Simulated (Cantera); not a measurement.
Predominance diagram of Li at 1675 K against the partial pressures of O2 and F2 (log10, bar). Cantera with NASA thermochemical tables; ideal gases at 1 bar, condensed phases pure. Candidates: Li(l), LiF(l), Li2O(s). Only these pure phases compete in this equilibrium. Not in the tables: the peroxide.

```
log p(F2) \ log p(O2)
        columns: -7, -6.7, -6.4, -6.1, -5.8, -5.5, -5.2, -4.9, -4.6, -4.3, -4, -3.7, -3.3, -3, -2.7, -2.4, -2.1, -1.8, -1.5, -1.2, -0.9, -0.6, -0.3, 0
      0  A A A A A A A A A A A A A A A A A A A A A A A A
   -1.9  A A A A A A A A A A A A A A A A A A A A A A A A
   -3.8  A A A A A A A A A A A A A A A A A A A A A A A A
   -5.7  A A A A A A A A A A A A A A A A A A A A A A A A
   -7.6  A A A A A A A A A A A A A A A A A A A A A A A A
   -9.5  A A A A A A A A A A A A A A A A A A A A A A A A
  -11.4  A A A A A A A A A A A A A A A A A A A A A A A A
  -13.3  A A A A A A A A A A A A A A A A A A A A A A A A
  -15.2  A A A A A A A A A A A A A A A A A A A A A A A A
  -17.1  A A A A A A A A A A A A A A A A A A A A A A A A
    -19  A A A A A A A A A A A A A A A B B B B B B B B B
```

A: LiF(l); B: Li2O(s).
